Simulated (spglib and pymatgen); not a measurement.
```cif
data_Fe4Si4Tm2
_chemical_formula_sum 'Tm2 Fe4 Si4'
_space_group_name_H-M_alt 'I4/mmm'
_space_group_IT_number 139
_space_group_name_Hall '-I 4 2'
_cell_length_a 3.85251
_cell_length_b 3.85251
_cell_length_c 9.76776
_cell_angle_alpha 90.000
_cell_angle_beta 90.000
_cell_angle_gamma 90.000
loop_
_atom_site_label
_atom_site_type_symbol
_atom_site_symmetry_multiplicity
_atom_site_Wyckoff_symbol
_atom_site_fract_x
_atom_site_fract_y
_atom_site_fract_z
_atom_site_occupancy
Tm1 Tm 2 a 0.00000 0.00000 0.00000 1
Fe1 Fe 4 d 0.00000 0.50000 0.25000 1
Si1 Si 4 e 0.00000 0.00000 0.37320 1
```

### Question
Decompose the zone-centre vibrations into irreducible representations and say which are IR or Raman active.

### Answer
Point group 4/mmm, 5 atoms in the primitive cell, 15 modes. Γ = A1g + B1g + 2Eg + 3A2u + 3Eu. Acoustic: A2u + Eu. IR active: 2A2u + 2Eu. Raman active: A1g + B1g + 2Eg. Silent: none. (Labels as in phonopy's character tables, standard setting.)

Structure: Materials Project mp-2938, relaxed with DFT. By spglib and pymatgen, symprec 0.01 Å.
